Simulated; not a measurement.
Input and output of a self-consistent single point for SiMo3 (P1, 4 atoms in the cell) (unnamed code)

Method of the run: PBE (plane waves, PAW; the unnamed code).

Input:

Input for the unnamed code:
```yaml
# SiMo3
crystal:
  lattice:
    - [0.000000, 3.341573, 3.341573]
    - [3.341573, 0.000000, 3.341573]
    - [3.341573, 3.341573, 0.000000]
  atoms:
    - { symbol: Si, position: [0.005690, -0.002550, 0.002945] }
    - { symbol: Mo, position: [0.512241, 0.493599, 0.489781] }
    - { symbol: Mo, position: [0.248044, 0.244119, 0.261826] }
    - { symbol: Mo, position: [0.734025, 0.764832, 0.745448] }
basis:
  ecutwfc: 420.0 eV
kpoints:
  mp_grid: { grid: [5, 5, 5] }
hamiltonian:
  xc: pbe
  pseudopotentials: { kind: paw }
scf:
  occupations: { method: fermi_dirac, width: 0.1 eV }
output:
  forces: true
  eigenvalues: true
  stress: true
```

Output (repeated stretches shortened):

```
WARN dft: RAYON_NUM_THREADS=1 ignored (pool sized by the plan → 1); use --threads N
Pseudopotentials: kind: paw
Pseudopotential: Si, paw, valence charge 4
Pseudopotential: Mo, paw, valence charge 14
Crystal: 4 atoms, lattice volume = 74.625 Å³
Basis set: ecut = 420 eV, 1459 PW (Γ), exchange–correlation on 64×64×64 points (8 copies of the dense FFT grid, shifted against one another)
Bands: 28, of which v1, the nominal top of the filled ones, is band 23 counted from 1 (22 counted from 0)
Symmetry: 1 space group operations
Space group: P1 (ITA 1), of the structure as read, at distance tolerance 4.2e-5 Å
k-points: 63 of 125 (time reversal used)
Initial density: superposition of atomic densities (neutral atoms: chi_scale 0, normalization atom), corrected by the library's trained network
Initial wavefunctions: pseudopotential atomic-orbital guess
Eigensolver: davidson
Functional: x = pbe(κ = 0.804, μ = 0.2195149727645171), c = pbe(β = 0.06672455060314922)
SCF iter   1: F=—  HF=-15502.251960 eV  |F-HF|=—  |Δ(HF+E_count)|=         —  Δρ=6.65e-3  dr2=3.14e-2  ethr=1.77e-3  ⟨swp⟩=5.0  Hψ=6420  notcnv=0
all-band conjugate gradients solve this SCF's bands
preconditioner: auto → Kerker (q_TF=auto, 2.517 Å⁻¹)
SCF iter   2: F=—  HF=-15502.252277 eV  |F-HF|=—  |Δ(HF+E_count)|=   3.17e-4  Δρ=3.53e-3  dr2=6.83e-3  ethr=6.84e-5  ⟨swp⟩=1.7  Hψ=2326  notcnv=0
SCF iter   3: F=—  HF=-15502.252112 eV  |F-HF|=—  |Δ(HF+E_count)|=   1.65e-4  Δρ=4.80e-4  dr2=1.06e-4  ethr=1.49e-5  ⟨swp⟩=2.0  Hψ=1898  notcnv=0
SCF iter   4: F=—  HF=-15502.252125 eV  |F-HF|=—  |Δ(HF+E_count)|=   1.31e-5  Δρ=7.56e-5  dr2=2.74e-6  ethr=2.31e-7  ⟨swp⟩=2.1  Hψ=2429  notcnv=0
SCF iter   5: F=—  HF=-15502.252120 eV  |F-HF|=—  |Δ(HF+E_count)|=   5.38e-6  Δρ=1.68e-5  dr2=2.19e-7  ethr=5.95e-9  ⟨swp⟩=2.2  Hψ=2796  notcnv=0
SCF iter   6: F=-15502.252120 eV  HF=-15502.252120 eV  |F-HF|=2.84e-10  |Δ(HF+E_count)|=   2.77e-8  Δρ=4.06e-6  dr2=8.23e-9  ethr=2.17e-10  ⟨swp⟩=4.5  Hψ=6030  notcnv=0
SCF 1 converged in 6 iterations: F = -15502.252120 eV  dr2 = 8.23e-9
SCF converged after 6 iterations
Free energy (F): -15502.252120 eV
Harris-Foulkes:  -15502.252120 eV  (|F-HF|=2.84e-10)
Internal energy: -15502.135106 eV  (E = F + TS)
E sigma→0 (E₀):  -15502.193613 eV
Entropy (-TS):   -0.117014 eV (-29.253 meV/atom)
Fermi energy:    14.632013 eV
--- Per-component energies (eV) ---
  E_band       = -384.879699
  E_kinetic    = 1342.036284
  E_local      = -3257.908847  (includes V_loc(G=0)·N_el)
  E_nonlocal   = 451.672559
  E_hartree    = 1116.664491
  E_xc         = -596.683973
  E_vxc        = -721.776000  (∫ρ·V_xc dr)
  E_paw        = -10114.981911  (= ΣΔE_a)
  E_vpaw       = -432.234105  (= ΣTr[D̂ρ^β])
  E_aug_tail   = 0.000130  (compensation charges beyond the density's cutoff)
  E_ewald      = -4442.933841
  E_smearing   = -0.117014  (= −TS)
  E_closure    = 0.000000  (closes the sum)
  Σ components = -15502.252120   (vs F -15502.252120, Δ=0.00e0)
--- Forces (eV/Å), atoms counted from 1 ---
  atom   1  Si     0.10620874    -0.07782590    -0.07989349
  atom   2  Mo    -0.07583105    -0.00025225     0.02469111
  atom   3  Mo     0.02859068    -0.21765815     0.07972191
  atom   4  Mo    -0.05894652     0.29572652    -0.02453065
  max |Σ_I F_I| component: 2.19e-5 eV/Å
--- Stress (GPa, compression-positive) ---
      -32.455158       0.056099       0.211742
        0.056099     -32.305730      -0.036906
        0.211742      -0.036906     -32.322061
  P = ⅓ Tr σ = -32.3610 GPa (-323.610 kbar)
  The stress holds the Pulay correction. Without it, at fixed plane waves, as pw.x and ABINIT print it: P = -32.3891 GPa
--- Band table (eV; the first three rows and the last of 63) ---
  k-point 0: bands = ["-46.6754", "-46.2577", "-46.2461", "-20.7845", "-20.7706", "-20.7556", "-20.3649", "-20.3640", "-20.3580", "-20.1941", "-20.1714", "-20.1497", "5.5014", "11.1213", "11.1580", "11.2282", "11.3030", "11.3249", "12.9543", [...]
  k-point 1: bands = ["-46.6718", "-46.2588", "-46.2487", "-20.7985", "-20.7824", "-20.7598", "-20.3502", "-20.3456", "-20.3194", "-20.2284", "-20.1759", "-20.1548", "5.8557", "10.5986", "10.9331", "10.9396", "11.9580", "12.0438", "12.7422", [...]
  k-point 2: bands = ["-46.6659", "-46.2590", "-46.2546", "-20.8171", "-20.7968", "-20.7601", "-20.3343", "-20.3171", "-20.2990", "-20.2525", "-20.1793", "-20.1632", "6.5759", "9.8253", "10.9805", "11.0193", "12.4321", "12.4838", "12.5351", [...]
  k-point 62: bands = ["-46.6630", "-46.2606", "-46.2561", "-20.8268", "-20.7997", "-20.7692", "-20.3455", "-20.3008", "-20.2745", "-20.2412", "-20.1891", "-20.1727", "6.7650", "9.9797", "10.8381", "11.1953", "12.1003", "12.4648", "12.6675", [...]
```

The run converged in 6 iterations.

The starting cell was generated: these elements placed on a structure prototype, without a prior relaxation; it need not be a known phase or ordering of this composition. Its atoms were displaced at random. Spin polarisation is off. With a pressure of about -32 GPa the cell is away from its equilibrium volume at this level. The unnamed code's pressure includes its estimate of the finite-basis (Pulay) stress.
